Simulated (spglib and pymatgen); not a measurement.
## La6Zn4Pd13: one structure

An unreduced description of a crystal follows.

```
CELL_PARAMETERS angstrom
     15.02837     6.06392    -0.84084
      2.46002     6.43159     4.93966
      9.12875     1.50469     3.18721
ATOMIC_POSITIONS crystal
  La 0.25710 0.09433 0.63596
  La 0.56143 0.39866 0.72297
  La 0.25710 0.09433 0.02730
  La 0.56143 0.79000 0.02730
  La 0.95277 0.39866 0.63596
  La 0.95277 0.79000 0.94029
  Pd 0.58705 0.76438 0.33163
  Pd 0.58705 0.76438 0.67173
  Pd 0.92715 0.76438 0.66158
  Pd 0.92715 0.42428 0.33163
  Pd 0.58705 0.42428 0.00168
  Pd 0.25710 0.43443 0.66158
  Pd 0.58705 0.42428 0.34178
  Pd 0.59720 0.09433 0.32148
  Pd 0.25710 0.75423 0.00168
  Pd 0.25710 0.09433 0.33163
  Pd 0.92715 0.76438 0.32148
  Pd 0.91700 0.09433 0.34178
  Pd 0.92715 0.42428 0.99153
  Zn 0.75710 0.09433 0.83163
  Zn 0.25710 0.59433 0.83163
  Zn 0.25710 0.59433 0.33163
  Zn 0.75710 0.09433 0.33163
```

Problem. Determine the space group and list the independent atoms.

Solution. Cubic, point group m-3m, Pearson symbol cI46; the primitive cell holds 23 atoms. Sites, in one of the equivalent choices of origin:

Space group Im-3m (No. 229); a = b = c = 9.786 Å, α = β = γ = 90.00°

```json
[
 {"atom": "La", "site": "12e", "symmetry": "4m.m", "x": "0.0000", "y": "0.0000", "z": "0.3043"},
 {"atom": "Zn", "site": "8c", "symmetry": ".-3m", "x": "0.2500", "y": "0.2500", "z": "0.2500"},
 {"atom": "Pd", "site": "24h", "symmetry": "m.m2", "x": "0.0000", "y": "0.3299", "z": "0.3299"},
 {"atom": "Pd", "site": "2a", "symmetry": "m-3m", "x": "0.0000", "y": "0.0000", "z": "0.0000"}
]
```

Structure: Materials Project mp-1192004, relaxed with DFT. Analysis: spglib and pymatgen, 0.01 Å.
